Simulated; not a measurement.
Pair distribution function (total) of Si (diamond structure), cell Si64, with the crystal as the starting point [in the run: it stayed crystalline; mean temperature 1337 K (target 1270 K); density 2.24 g/cm³, volume +4 % from the start crystal's; mean pressure 0.7 GPa against a target of 0; Γ point only, which a denser mesh shifts by -0.4 GPa in pressure and 0.08 eV/Å in forces], from MD at 1337 K. The numbers are results of PBE (plane waves, PAW), not measurements. Volume per atom 20.79 Å³, mean pressure 0.7 GPa.

```
r (Å) | g(r)
     1.50 |  0.00
     1.54 |  0.00
     1.58 |  0.00
     1.62 |  0.00
     1.66 |  0.00
     1.70 |  0.00
     1.74 |  0.00
     1.78 |  0.00
     1.82 |  0.00
     1.86 |  0.00
     1.90 |  0.00
     1.94 |  0.00
     1.98 |  0.00
     2.02 |  0.00
     2.06 |  0.01
     2.10 | # 0.14
     2.14 | ### 0.35
     2.18 | ####### 0.92
     2.22 | ############# 1.60
     2.26 | ##################### 2.61
     2.30 | ######################### 3.19
     2.34 | ############################## 3.78
     2.38 | ############################## 3.80
     2.42 | ########################### 3.37
     2.46 | ###################### 2.83
     2.50 | ################# 2.19
     2.54 | ############ 1.52
     2.58 | ######## 1.03
     2.62 | ##### 0.59
     2.66 | ### 0.41
     2.70 | ## 0.27
     2.74 | # 0.15
     2.78 | # 0.07
     2.82 |  0.04
     2.86 |  0.02
     2.90 |  0.01
     2.94 |  0.00
     2.98 |  0.00
     3.02 |  0.00
     3.06 |  0.00
     3.10 |  0.01
     3.14 |  0.00
     3.18 |  0.01
     3.22 |  0.03
     3.26 |  0.04
     3.30 | # 0.08
     3.34 | # 0.09
     3.38 | # 0.16
     3.42 | ## 0.23
     3.46 | ### 0.36
     3.50 | #### 0.47
     3.54 | ##### 0.68
     3.58 | ####### 0.88
     3.62 | ######### 1.17
     3.66 | ########### 1.42
     3.70 | ############# 1.68
     3.74 | ############### 1.94
     3.78 | ################## 2.25
     3.82 | ################### 2.42
     3.86 | #################### 2.48
     3.90 | #################### 2.52
     3.94 | #################### 2.54
     3.98 | ################### 2.35
     4.02 | ################# 2.13
     4.06 | ############### 1.95
     4.10 | ############## 1.76
     4.14 | ############ 1.58
     4.18 | ########### 1.40
     4.22 | ########## 1.25
     4.26 | ########## 1.24
     4.30 | ########## 1.24
     4.34 | ########## 1.27
     4.38 | ########## 1.31
     4.42 | ############ 1.49
     4.46 | ############ 1.50
     4.50 | ############# 1.63
     4.54 | ############# 1.62
     4.58 | ############# 1.66
     4.62 | ############ 1.54
     4.66 | ############ 1.46
     4.70 | ########### 1.34
     4.74 | ######### 1.20
     4.78 | ######## 1.02
     4.82 | ####### 0.85
     4.86 | ###### 0.70
     4.90 | #### 0.56
     4.94 | ### 0.44
     4.98 | ### 0.35
     5.02 | ## 0.30
     5.06 | ## 0.28
```

From these data, give where the first shell ends and the number of neighbours in it.

g is nil from 2.9 to 3.1 Å, so any cut there serves; 4.0 neighbours in the shell, from n = 4πρ∫r²g(r)dr.
